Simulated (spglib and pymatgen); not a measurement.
# LiCa2FeN2 in P4₂/mnm

Space group P4₂/mnm (No. 136); a = b = 5.346 Å, c = 6.701 Å, α = β = γ = 90.00°

```tsv
atom	site	symmetry	x	y	z
Li	2b	m.mm	0.0000	0.0000	0.5000
Ca	4d	-4..	0.0000	0.5000	0.2500
Fe	2a	m.mm	0.0000	0.0000	0.0000
N	4f	m.2m	0.2415	0.2415	0.0000
```

Generate every atomic position in the conventional cell.

12 atoms, in fractional coordinates:

```json
[
 {"atom": "Li", "x": "0.0000", "y": "0.0000", "z": "0.5000"},
 {"atom": "Li", "x": "0.5000", "y": "0.5000", "z": "0.0000"},
 {"atom": "Ca", "x": "0.0000", "y": "0.5000", "z": "0.2500"},
 {"atom": "Ca", "x": "0.0000", "y": "0.5000", "z": "0.7500"},
 {"atom": "Ca", "x": "0.5000", "y": "0.0000", "z": "0.2500"},
 {"atom": "Ca", "x": "0.5000", "y": "0.0000", "z": "0.7500"},
 {"atom": "Fe", "x": "0.0000", "y": "0.0000", "z": "0.0000"},
 {"atom": "Fe", "x": "0.5000", "y": "0.5000", "z": "0.5000"},
 {"atom": "N", "x": "0.2415", "y": "0.2415", "z": "0.0000"},
 {"atom": "N", "x": "0.2585", "y": "0.7415", "z": "0.5000"},
 {"atom": "N", "x": "0.7415", "y": "0.2585", "z": "0.5000"},
 {"atom": "N", "x": "0.7585", "y": "0.7585", "z": "0.0000"}
]
```

Coordinates from mp-1211085 of the Materials Project (computed, not measured). (spglib and pymatgen; tolerance 0.01 Å.)
